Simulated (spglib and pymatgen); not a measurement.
## Lu₂Pt₂O₇: a form to analyse

```cif
data_Lu16O56Pt16
_chemical_formula_sum 'Lu16 Pt16 O56'
_space_group_name_H-M_alt 'Fd-3m :1'
_space_group_IT_number 227
_space_group_name_Hall 'F 4d 2 3 -1d'
_cell_length_a 10.04434
_cell_length_b 10.04434
_cell_length_c 10.04434
_cell_angle_alpha 90.000
_cell_angle_beta 90.000
_cell_angle_gamma 90.000
loop_
_atom_site_label
_atom_site_type_symbol
_atom_site_symmetry_multiplicity
_atom_site_Wyckoff_symbol
_atom_site_fract_x
_atom_site_fract_y
_atom_site_fract_z
_atom_site_occupancy
Lu1 Lu 16 c 0.12500 0.12500 0.12500 1
Pt1 Pt 16 d 0.62500 0.62500 0.62500 1
O1 O 48 f 0.00000 0.00000 0.28044 1
O2 O 8 a 0.00000 0.00000 0.00000 1
```

### Question
List the strongest reflections for neutron radiation (λ = 1.5401 Å).

### Answer
Simulated powder pattern, neutron, λ = 1.5401 Å (kinematic, ideal powder, no thermal factors, coherent scattering alone; the 30 strongest lines at most, above 1 %, up to 2θ = 90°):

| 2θ (°) | d (Å) | I/Imax (%) | hkl |
|---|---|---|---|
| 15.26 | 5.799 | 1.2 | (111) |
| 25.05 | 3.551 | 1.4 | (220) |
| 29.46 | 3.028 | 7.2 | (311) |
| 30.80 | 2.900 | 41 | (222) |
| 39.04 | 2.304 | 5.8 | (331) |
| 44.12 | 2.050 | 3.1 | (422) |
| 46.95 | 1.933 | 7.2 | (333)+(511) |
| 51.40 | 1.776 | 100 | (440) |
| 60.36 | 1.532 | 2.6 | (533) |
| 61.13 | 1.514 | 37 | (622) |
| 66.39 | 1.406 | 6.4 | (551)+(711) |
| 72.15 | 1.308 | 16 | (731)+(553) |
| 75.66 | 1.256 | 25 | (800) |
| 77.74 | 1.227 | 8.3 | (733) |
| 81.16 | 1.184 | 6.1 | (822)+(660) |
| 83.20 | 1.160 | 3.1 | (751)+(555) |
| 83.88 | 1.152 | 25 | (662) |
| 86.58 | 1.123 | 1.2 | (840) |
| 88.61 | 1.103 | 4.3 | (753)+(911) |

Structure: Materials Project mp-753414, relaxed with DFT. By spglib and pymatgen, symprec 0.01 Å.
